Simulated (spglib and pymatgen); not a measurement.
## CsHoS2: a form to analyse

```
CELL_PARAMETERS angstrom
      4.05741     0.00000     0.00000
     -2.02870     3.51382     0.00000
      0.00000     0.00000    16.10173
ATOMIC_POSITIONS crystal
  Cs 0.33333 0.66667 0.25000
  Cs 0.66667 0.33333 0.75000
  Ho 0.00000 0.00000 0.50000
  Ho 0.00000 0.00000 0.00000
  S  0.33333 0.66667 0.90950
  S  0.66667 0.33333 0.09050
  S  0.66667 0.33333 0.40950
  S  0.33333 0.66667 0.59050
```

Question: Compute the reciprocal basis b1, b2, b3 (a_i·b_j = 2π δ_ij).

Answer: rows in 1/Å:
```
1.5486  0.8941  0.0000
0.0000  1.7881  0.0000
0.0000  0.0000  0.3902
```

Zone volume 1.081 Å⁻³.

Question: How many irreducible k-points remain of a Γ-centred 9×9×2 mesh, with time reversal?

Answer: 24 of 162.

Structure: Materials Project mp-1078726, relaxed with DFT. Worked out with spglib and pymatgen to 0.01 Å.
